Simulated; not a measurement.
# Y2NOF MXene bilayer (like faces together) in a perpendicular field

Aim: how the Y2NOF MXene bilayer (like faces together) screens a field along its normal, and what the field does to its bands. A positive field points along +c.

Main program and level: unnamed code; plane-wave DFT, PBE-D3(BJ), built-in PAW, in the first sound run; inputs show where later runs differ.

## (1) The structure

The cell holds 10 atoms: 2 F, 4 Y, 2 N and 2 O. Its edges and angles: a = 3.406 Å, b = 3.406 Å, c = 57.429 Å, α = 90.0°, β = 90.0°, γ = 120.0°. Regions: layer 1: Y2NOF MXene, 5 atoms (1 F, 2 Y, 1 N and 1 O); layer 2: Y2NOF MXene, 5 atoms (1 F, 2 Y, 1 N and 1 O). Vacuum lies along c.

Structure file:

```xyz
10
Lattice="3.4063 0.0000 0.0000 -1.7031 2.9499 0.0000 0.0000 0.0000 57.4286" Properties=species:S:1:pos:R:3
F     0.0000    1.9666   22.1000
Y     1.7031    0.9833   23.2536
N     0.0000    0.0000   24.5977
Y     0.0000    1.9666   25.9417
O     1.7031    0.9833   27.2643
F     1.7031    0.9833   35.3286
Y     0.0000    0.0000   34.1750
N     0.0000    1.9666   32.8310
Y     1.7031    0.9833   31.4869
O     0.0000    0.0000   30.1643
```

## (2) Relaxation

The starting cell is a guess, so the in-plane lattice and the atoms are relaxed first, with the slab cut off from its images along the normal.

File input.yaml:

```yaml
crystal:
  lattice:
    - [3.40626, 0.0, 0.0]
    - [-1.70313, 2.9499076919, 0.0]
    - [0.0, 0.0, 57.4286102996]
  atoms:
    - { symbol: F, position: [0.3333333333, 0.6666666667, 0.3848256102] }
    - { symbol: "Y", position: [0.6666666667, 0.3333333333, 0.404913697] }
    - { symbol: "N", position: [0.0, 0.0, 0.4283170048] }
    - { symbol: "Y", position: [0.3333333333, 0.6666666667, 0.4517203126] }
    - { symbol: O, position: [0.6666666667, 0.3333333333, 0.4747512609] }
    - { symbol: F, position: [0.6666666667, 0.3333333333, 0.6151743898] }
    - { symbol: "Y", position: [0.0, 0.0, 0.595086303] }
    - { symbol: "N", position: [0.3333333333, 0.6666666667, 0.5716829952] }
    - { symbol: "Y", position: [0.6666666667, 0.3333333333, 0.5482796874] }
    - { symbol: O, position: [0.0, 0.0, 0.5252487391] }
  periodic: [true, true, false]
kpoints:
  mp_grid: { grid: [12, 12, 1] }
hamiltonian:
  xc: pbe
  dispersion: d3bj
scf:
  occupations: { method: fermi_dirac, width: 0.05 }
  convergence: { dr2_threshold: 1.0e-09 }
relax:
  f_tol: 0.004
  max_steps: 90
  cell: {}
output:
  write_potential: true
  write_density: true
  volumetric_format: npy
```

Launch:

```sh
> dft run input.yaml --threads 4 --pin off --max-ram 6144MiB --backend cpu --events-out ev --progress --plain --runs-dir out
```

Numbers of over 12 decimals in the logs are rounded to 6 here.

What it wrote:

```text
Warning: relax.cell: scf.convergence.dr2_threshold = 1e-9 eV is looser than the 1.85333336429e-10 eV advised for a relaxation that steers and ends on the stress (1e-10 eV for each atom of the cell: 10, times the square of relax.cell.stress_2d_tol = 0.05 N/m over 23.2 Å (the atoms' height at the walk's start and 5 Å past either face), 2.153e-2 GPa, over a crystal's default 0.05). What an SCF threshold leaves in a stress goes as its square root, and in the free energy as the threshold itself, and one threshold admits the most on a small cell: [figures from the program's tests cut] Set scf.convergence.dr2_threshold to 1.85333336429e-10 eV or tighter. [rest of the remark cut]
Engine: dft, x86_64-unknown-linux-gnu
Pseudopotentials: kind: paw
Pseudopotential: F, paw, valence charge 7, recommended cutoff 420 eV (normal), F.paw
Pseudopotential: Y, paw, valence charge 11, recommended cutoff 420 eV (normal), Y.paw
Pseudopotential: N, paw, valence charge 5, recommended cutoff 420 eV (normal), N.paw
Pseudopotential: O, paw, valence charge 6, recommended cutoff 420 eV (normal), O.paw
Functional definition: PBE
  parameter kappa = 0.804
  parameter beta = 0.066725
  exchange = pbe_x(kappa = kappa, mu = beta*pi^2/3)
  correlation = pbe_c(beta = beta)
Crystal: 10 atoms, lattice volume = 577.051 Å³
Basis set: ecut = 420 eV, 11279 PW (Γ), exchange–correlation on 48×48×768 points (8 copies of the dense FFT grid, shifted against one another)
Bands: 50, of which v1, the nominal top of the filled ones, is band 40 counted from 1 (39 counted from 0)
Symmetry: 6 space group operations
Space group: P3m1 (ITA 156), of the structure as read, at distance tolerance 8.3e-5 Å
k-points: 19 of 144 (time reversal used)
Non-local potential: F, projectors of the file, l = 0: 2, l = 1: 2, l = 2: 1
Non-local potential: Y, projectors of the file, l = 0: 3, l = 1: 2, l = 2: 2, l = 3: 1
Non-local potential: N, projectors of the file, l = 0: 2, l = 1: 2, l = 2: 1
Non-local potential: O, projectors of the file, l = 0: 2, l = 1: 2, l = 2: 1
PAW form: soft (Blöchl's): semilocal exchange-correlation on the pseudo side does not see the compensation charge
PAW one-centre angular grid: F, 110 points (default); XC on 64 Gauss nodes
PAW one-centre angular grid: Y, 590 points (default); XC on 64 Gauss nodes
PAW one-centre angular grid: N, 110 points (default); XC on 64 Gauss nodes
PAW one-centre angular grid: O, 110 points (default); XC on 64 Gauss nodes
Initial density: superposition of atomic densities (neutral atoms: chi_scale 0, normalization atom), corrected by the library's trained network
Initial wavefunctions: pseudopotential atomic-orbital guess
Functional: x = pbe(κ = 0.804, μ = 0.219515), c = pbe(β = 0.066725)
SCF iter   1: F=—  HF=-18929.996514 eV  |F-HF|=—  |Δ(HF+E_count)|=         —  Δρ=8.83e-3  dr2=3.17e0  ethr=1.77e-3  ⟨swp⟩=21.4  Hψ=7030  notcnv=0  defer=18
preconditioner: auto → Resta (q_TF=auto, 1.963 Å⁻¹)  ε∞=1.8  [insulator: Δε(μ)=1.069 eV  Ē_g=14.637 eV  σ=0.050 eV  W_gap=1.00  n_scr=34 (ndim 8)  ℏωp=12.7 eV  f_vac=0.726  D(μ)=0.00/eV (n_scr^D=0)  ε∞_Penn≈1.8  vacuum switching on, ρ_ref=1.6e-2 e/Å³]
SCF iter   2: F=—  HF=-18945.822911 eV  |F-HF|=—  |Δ(HF+E_count)|=    1.58e1  Δρ=1.27e-1  dr2=2.21e3  ethr=1.77e-3  ⟨swp⟩=8.0  Hψ=3131  notcnv=0  defer=60  recentre
preconditioner: auto → LDOS  [metal: Δε(μ)=0.011 eV  Ē_g=11.256 eV  σ=0.050 eV  W_gap=0.06  n_scr=34 (ndim 8)  ℏωp=11.6 eV  f_vac=0.726  D(μ)=9.14/eV (n_scr^D=30)  β→1.0]
SCF iter   3: F=—  HF=-18929.946195 eV  |F-HF|=—  |Δ(HF+E_count)|=    1.59e1  Δρ=7.48e-3  dr2=2.62e0  ethr=1.77e-3  ⟨swp⟩=6.0  Hψ=2689  notcnv=0  defer=3
SCF iter   4: F=—  HF=-18929.816183 eV  |F-HF|=—  |Δ(HF+E_count)|=   1.30e-1  Δρ=5.49e-3  dr2=1.06e0  ethr=1.77e-3  ⟨swp⟩=1.8  Hψ=1219  notcnv=0  defer=10
SCF iter   5: F=—  HF=-18929.762985 eV  |F-HF|=—  |Δ(HF+E_count)|=   5.32e-2  Δρ=3.86e-3  dr2=6.73e-1  ethr=1.33e-3  ⟨swp⟩=2.6  Hψ=1211  notcnv=0  defer=25
SCF iter   6: F=—  HF=-18929.837996 eV  |F-HF|=—  |Δ(HF+E_count)|=   7.50e-2  Δρ=6.83e-3  dr2=2.06e1  ethr=8.41e-4  ⟨swp⟩=3.8  Hψ=1521  notcnv=0  defer=40  recentre
SCF iter   7: F=—  HF=-18929.924911 eV  |F-HF|=—  |Δ(HF+E_count)|=   8.69e-2  Δρ=1.04e-2  dr2=4.43e1  ethr=8.41e-4  ⟨swp⟩=2.2  Hψ=1075  notcnv=0  defer=43
SCF iter   8: F=—  HF=-18929.893460 eV  |F-HF|=—  |Δ(HF+E_count)|=   3.15e-2  Δρ=9.63e-3  dr2=2.55e1  ethr=8.41e-4  ⟨swp⟩=3.2  Hψ=1301  notcnv=0  defer=44
SCF iter   9: F=—  HF=-18929.755915 eV  |F-HF|=—  |Δ(HF+E_count)|=   1.38e-1  Δρ=3.72e-3  dr2=7.91e0  ethr=8.41e-4  ⟨swp⟩=3.9  Hψ=1375  notcnv=0  defer=41
SCF iter  10: F=—  HF=-18929.803290 eV  |F-HF|=—  |Δ(HF+E_count)|=   4.74e-2  Δρ=6.06e-3  dr2=1.66e1  ethr=8.41e-4  ⟨swp⟩=2.1  Hψ=1097  notcnv=0  defer=41
SCF iter  11: F=—  HF=-18929.733382 eV  |F-HF|=—  |Δ(HF+E_count)|=   6.99e-2  Δρ=3.77e-3  dr2=7.44e-1  ethr=8.41e-4  ⟨swp⟩=3.2  Hψ=1189  notcnv=0  defer=47
SCF iter  12: F=—  HF=-18929.701038 eV  |F-HF|=—  |Δ(HF+E_count)|=   3.23e-2  Δρ=5.38e-4  dr2=1.01e-2  ethr=8.41e-4  ⟨swp⟩=2.9  Hψ=1049  notcnv=0  defer=46
SCF iter  13: F=—  HF=-18929.706818 eV  |F-HF|=—  |Δ(HF+E_count)|=   5.78e-3  Δρ=4.14e-4  dr2=5.14e-3  ethr=1.26e-5  ⟨swp⟩=3.9  Hψ=1885  notcnv=0  defer=46
SCF iter  14: F=—  HF=-18929.707923 eV  |F-HF|=—  |Δ(HF+E_count)|=   1.10e-3  Δρ=3.81e-4  dr2=7.06e-2  ethr=6.43e-6  ⟨swp⟩=2.9  Hψ=1234  notcnv=0  defer=46  recentre
SCF iter  15: F=—  HF=-18929.707509 eV  |F-HF|=—  |Δ(HF+E_count)|=   4.13e-4  Δρ=4.27e-4  dr2=4.98e-2  ethr=6.43e-6  ⟨swp⟩=2.3  Hψ=1224  notcnv=0  defer=46
SCF iter  16: F=—  HF=-18929.708065 eV  |F-HF|=—  |Δ(HF+E_count)|=   5.56e-4  Δρ=4.31e-4  dr2=9.20e-2  ethr=6.43e-6  ⟨swp⟩=3.4  Hψ=1330  notcnv=0  defer=46
SCF iter  17: F=—  HF=-18929.706913 eV  |F-HF|=—  |Δ(HF+E_count)|=   1.15e-3  Δρ=2.46e-4  dr2=1.15e-2  ethr=6.43e-6  ⟨swp⟩=3.2  Hψ=1305  notcnv=0  defer=46
SCF iter  18: F=—  HF=-18929.706904 eV  |F-HF|=—  |Δ(HF+E_count)|=   9.57e-6  Δρ=1.11e-4  dr2=9.53e-3  ethr=6.43e-6  ⟨swp⟩=2.7  Hψ=1135  notcnv=0  defer=46
SCF iter  19: F=—  HF=-18929.706896 eV  |F-HF|=—  |Δ(HF+E_count)|=   7.64e-6  Δρ=8.98e-5  dr2=5.10e-3  ethr=6.43e-6  ⟨swp⟩=2.1  Hψ=1034  notcnv=0  defer=46
SCF iter  20: F=—  HF=-18929.707018 eV  |F-HF|=—  |Δ(HF+E_count)|=   1.22e-4  Δρ=8.65e-5  dr2=3.66e-3  ethr=6.37e-6  ⟨swp⟩=2.1  Hψ=964  notcnv=0  defer=46
SCF iter  21: F=—  HF=-18929.706994 eV  |F-HF|=—  |Δ(HF+E_count)|=   2.40e-5  Δρ=8.50e-5  dr2=1.75e-4  ethr=4.58e-6  ⟨swp⟩=2.7  Hψ=1069  notcnv=0  defer=46
[...]
relax step  15: F+E_penalty+E_count = -18934.23226217 eV  Δ(F+E_penalty+E_count) = +3.937e-4 eV  max|allowed force component| = 1.275e-2 eV/Å  Δτ_max = 0.0157 Å  P = +0.021 N/m  Ω = 623.391 Å³  energy of the carried Pulay correction = -1.819e-3 eV  fix = [c, alpha, beta]  reactions: c +0.000 N/m  (10 SCF iters, accepted)
relax step  16: F+E_penalty+E_count = -18934.23224540 eV  Δ(F+E_penalty+E_count) = +1.677e-5 eV  max|allowed force component| = 6.930e-4 eV/Å  Δτ_max = 0.0022 Å  P = -0.000 N/m  Ω = 623.449 Å³  energy of the carried Pulay correction = -1.858e-3 eV  fix = [c, alpha, beta]  reactions: c -0.000 N/m  (8 SCF iters, accepted)
iter 1 solved again at ethr=1.93e-7 eV; its pass at ethr=3.10e-3 eV (dr2=1.55e-4 eV) is discarded
SCF iter   1: F=—  HF=-18934.233147 eV  |F-HF|=—  |Δ(HF+E_count)|=         —  Δρ=2.35e-5  dr2=4.18e-7  ethr=1.93e-7  ⟨swp⟩=6.4  Hψ=10963  notcnv=0
preconditioner: auto → Resta (q_TF=auto, 1.938 Å⁻¹)  ε∞=1.6  [insulator: Δε(μ)=3.263 eV  Ē_g=16.040 eV  σ=0.050 eV  W_gap=1.00  n_scr=34 (ndim 8)  ℏωp=12.6 eV  f_vac=0.758  D(μ)=0.00/eV (n_scr^D=0)  ε∞_Penn≈1.6  vacuum switching on, ρ_ref=1.9e-2 e/Å³]
SCF iter   2: F=—  HF=-18934.233837 eV  |F-HF|=—  |Δ(HF+E_count)|=   6.90e-4  Δρ=1.18e-5  dr2=2.86e-7  ethr=5.23e-10  ⟨swp⟩=4.1  Hψ=2798  notcnv=0
SCF iter   3: F=—  HF=-18934.233910 eV  |F-HF|=—  |Δ(HF+E_count)|=   7.24e-5  Δρ=6.95e-6  dr2=3.20e-8  ethr=3.58e-10  ⟨swp⟩=2.1  Hψ=1387  notcnv=0
SCF iter   4: F=—  HF=-18934.233980 eV  |F-HF|=—  |Δ(HF+E_count)|=   7.03e-5  Δρ=2.64e-6  dr2=2.32e-8  ethr=4.00e-11  ⟨swp⟩=4.0  Hψ=2310  notcnv=0
iter 5 met the thresholds in force, and the SCF goes on: an eigenvalue changes by 9.68 meV, over its tolerance of 1.13 meV (output.eigenvalues, Limitations)
SCF iter   5: F=-18934.233998 eV  HF=-18934.233996 eV  |F-HF|=2.00e-6  |Δ(HF+E_count)|=   1.56e-5  Δρ=5.31e-7  dr2=7.32e-10  ethr=1.25e-12  ⟨swp⟩=23.4  Hψ=9526  notcnv=0
iter 6 met the thresholds in force, and the SCF goes on: an eigenvalue changes by 6.44 meV, over its tolerance of 1.05 meV (output.eigenvalues, Limitations)
SCF iter   6: F=-18934.233998 eV  HF=-18934.233997 eV  |F-HF|=2.96e-7  |Δ(HF+E_count)|=   1.70e-6  Δρ=1.77e-7  dr2=9.43e-11  ethr=1.00e-12  ⟨swp⟩=13.1  Hψ=6978  notcnv=0
Mixer restart at iter 6: flushing history
SCF iter   7: F=-18934.233998 eV  HF=-18934.233998 eV  |F-HF|=5.75e-10  |Δ(HF+E_count)|=   2.96e-7  Δρ=2.30e-7  dr2=3.49e-10  ethr=1.00e-12  ⟨swp⟩=12.2  Hψ=6996  notcnv=0
SCF 17 converged in 7 iterations: F = -18934.233998 eV  dr2 = 3.49e-10
relax step  17: F+E_penalty+E_count = -18934.23399751 eV  Δ(F+E_penalty+E_count) = -1.752e-3 eV  max|allowed force component| = 7.561e-4 eV/Å  Δτ_max = 0.0000 Å  P = +0.012 N/m  Ω = 623.449 Å³  fix = [c, alpha, beta]  reactions: c +0.000 N/m  stress off target by 1.24e-2 N/m on what of the cell is left free  SCF on the basis re-selected at this cell (its energy is not comparable with the rows above)  (7 SCF iters)
basis re-selected at this cell: Δ(F+E_penalty+E_count) = -1.752e-3 eV, ΔP = +0.013 N/m vs the last step (what re-selecting the basis moved, of the pressure what is left beyond the Pulay correction that the steps carried, after the strain that the cell walked since its last selection, with what the two solves' SCF thresholds leave and, on support functions, any second-order correction that the steps lacked; it is no m [...]
WARN: The output density's exchange-correlation potential varies sharply where the density is thin. Do not read a vacuum level from v_tot or v_xc, or from such a field of the output density. On a cell that repeats whose density bears no net charge and no dipole along the vacuum's axis use v_es (v_loc + v_h of the components); under efield.dipole_correction with no amplitude use v_es + v_field, which holds any externa [...]
SCF converged after 7 iterations
an eigenvalue changed by more than its tolerance at an iteration that met the thresholds in force, so the SCF went on 2 times, its first undamped step at iteration 6: the last check found none over its tolerance
Free energy (F): -18934.233998 eV
Harris-Foulkes:  -18934.233998 eV  (|F-HF|=5.75e-10)
Internal energy: -18934.233998 eV  (E = F + TS)
E sigma→0 (E₀):  -18934.233998 eV
Fermi energy:    -3.768981 eV
--- Per-component energies (eV) ---
  E_band       = -1539.081887
  E_kinetic    = 2254.490113
  E_local      = -541237.350778  (includes V_loc(G=0)·N_el)
  E_nonlocal   = 531.645683
  E_hartree    = 269359.900321
  E_xc         = -1130.021128
  E_vxc        = -1354.119841  (∫ρ·V_xc dr)
  E_paw        = -12272.214748  (= ΣΔE_a)
  E_vpaw       = -453.554911  (= ΣTr[D̂ρ^β])
  E_aug_tail   = 0.009260  (compensation charges beyond the density's cutoff)
  E_ewald      = 263561.319957
  E_disp       = -2.012680  (pairwise vdW)
  E_smearing   = -0.000000  (= −TS)
  E_closure    = -0.000000  (closes the sum)
  Σ components = -18934.233998   (vs F -18934.233998, Δ=0.00e0)
--- Forces (eV/Å), atoms counted from 1 ---
  atom   1  F      0.00000000     0.00000000    -0.00014034
  atom   2  Y      0.00000000    -0.00000000     0.00070802
  atom   3  N      0.00000000     0.00000000    -0.00004069
  atom   4  Y      0.00000000    -0.00000000     0.00051875
  atom   5  O      0.00000000     0.00000000    -0.00011305
  atom   6  F      0.00000000     0.00000000     0.00013916
  atom   7  Y      0.00000000    -0.00000000    -0.00075612
  atom   8  N     -0.00000000     0.00000000     0.00004022
  atom   9  Y      0.00000000    -0.00000000     0.00020618
  atom  10  O      0.00000000     0.00000000    -0.00056269
  max |Σ_I F_I| component: 5.48e-7 eV/Å
--- 2D stress c σ (N/m, compression-positive) ---
        0.012430      -0.000000      -0.000000
        0.000000       0.012430       0.000000
       -0.000000       0.000000       0.000000
  P = ½ c Tr σ = 0.0124 N/m
--- Band table (eV; the first three rows and the last of 19) ---
  k-point 0: bands = [... 36 lower, -6.0909, -5.5776, -5.4996, -5.4996, -2.0028 (-2.0028°), -1.3694 (-1.3694°), -1.1166 (-1.1166°), -1.1166 (-1.1166°), ... 6 higher]
  k-point 1: bands = [... 36 lower, -6.1094, -5.6344, -5.5528, -5.5182, -1.8905 (-1.8905°), -1.2666 (-1.2666°), -1.2022 (-1.2022°), -1.0352 (-1.0352°), ... 6 higher]
  k-point 2: bands = [... 36 lower, -6.1513, -5.8560, -5.5611, -5.5247, -1.8357 (-1.8357°), -1.2632 (-1.2631°), -1.1463 (-1.1463°), -0.9141 (-0.9141°), ... 6 higher]
  k-point 18: bands = [... 36 lower, -6.4083, -6.1145, -5.8805, -5.4331, -1.2620, -1.2092, -1.1043, -0.6765, ... 6 higher]
  ° read free of the cell's end (the report's vacuum.weakly_bound_levels)
--- Relaxed structure (15 steps of the walk, 14 accepted, 2 SCFs on fresh bases) ---
  F+E_penalty+E_count = -18934.23399751 eV   max|allowed force component| = 7.561e-4 eV/Å   (the final SCF, on the basis selected at the relaxed cell)
  cell:  # Å, volume = 623.4490 Å³
    - [3.540552, 0, 0]
    - [-1.770276, 3.066208, 0]
    - [0, 0, 57.4286102996]
  atoms:
    - { symbol: F, position: [0.333333, 0.666667, 0.400640] }
    - { symbol: Y, position: [0.666667, 0.333333, 0.421648] }
    - { symbol: N, position: [-1.776356839519804e-17, -2.220446049258391e-17, 0.440774] }
    - { symbol: Y, position: [0.333333, 0.666667, 0.470811] }
    - { symbol: O, position: [0.666667, 0.333333, 0.482542] }
    - { symbol: F, position: [0.666667, 0.333333, 0.599320] }
    - { symbol: Y, position: [-1.7763568395198036e-17, -2.220446049258391e-17, 0.578308] }
    - { symbol: N, position: [0.333333, 0.666667, 0.559179] }
    - { symbol: Y, position: [0.666667, 0.333333, 0.529249] }
    - { symbol: O, position: [-1.7763568395198036e-17, -2.220446049258391e-17, 0.517531] }
```

The job ended after 3.7 min (4 threads of Intel Xeon Platinum 8488C (Sapphire Rapids), shared host; peak memory 1.3 GiB; 14 min of CPU time).

Step by step:

```csv
step,energy less that of the first step (eV),largest force component (eV/Å),volume (Å³)
1,0.0000,7.0878,577.05
2,-3.3511,2.9457,581.00
3,-4.1288,0.6382,598.07
4,-4.2344,0.3292,612.79
5,-4.3104,0.1354,611.80
6,-4.3895,0.1374,614.03
7,-4.4597,0.1130,615.73
8,-4.4667,0.2513,620.17
9,-4.4727,0.1643,620.28
10,-4.4668,0.4550,622.13
11,-4.4771,0.0829,619.53
12,-4.4776,0.0086,620.58
13,-4.4777,0.0013,620.57
14*,-4.5256,0.0012,620.57
15,-4.5252,0.0127,623.39
16,-4.5252,0.0007,623.45
17*,-4.5269,0.0008,623.45
```

Relaxation steps marked * repeat the geometry before them on a plane-wave basis chosen anew for their cell, so energy and pressure can jump there. Relaxation step 10 was tried and not accepted.

Forces are held to the 6 operations that the run works with; a distortion that breaks them can't arise in this run.

```csv
cell as run,before,after,change
a (Å),3.406,3.541,+3.9 %
b (Å),3.406,3.541,+3.9 %
```

The atoms that moved most (Å, along periodic axes as changes of fractional coordinates times the final cell, across vacuum about the mean position):

```csv
atom,dx,dy,dz,length
Y4,0.000,0.000,1.096,1.096
Y9,0.000,0.000,-1.093,1.093
Y7,0.000,0.000,-0.964,0.964
Y2,0.000,0.000,0.961,0.961
F6,0.000,0.000,-0.910,0.910
F1,0.000,0.000,0.908,0.908
N8,0.000,0.000,-0.718,0.718
N3,0.000,0.000,0.715,0.715
```

The relaxed structure:

```xyz
10
Lattice="3.5406 0.0000 0.0000 -1.7703 3.0662 0.0000 0.0000 0.0000 57.4286" Properties=species:S:1:pos:R:3
F     0.0000    2.0441   23.0082
Y     1.7703    1.0221   24.2146
N     0.0000    0.0000   25.3130
Y     0.0000    2.0441   27.0380
O     1.7703    1.0221   27.7117
F     1.7703    1.0221   34.4181
Y     0.0000    0.0000   33.2114
N     0.0000    2.0441   32.1129
Y     1.7703    1.0221   30.3940
O     0.0000    0.0000   29.7211
```

This step gave:

| Quantity | Value |
| --- | --- |
| gap on the k-mesh | 3.263 eV |

The lattice constant a goes from 3.406 to 3.541 Å.

(Part 1 of 4 ends here.)

[Logs are printed without paths, hosts, clocks, repeated set-up lines and the standing remarks that a program may print on its own settings, such as how far it seeks lower states.]

[Hosts, paths, dates, database ids (printed as entryN), source tags and the programs' standing remarks are cut or masked in the printed files.]

[Maps of the electrostatic potential energy from the program leave out the sawtooth potential of an applied field or a dipole correction, so their vacuum need not be flat; planar profiles and work functions include it.]
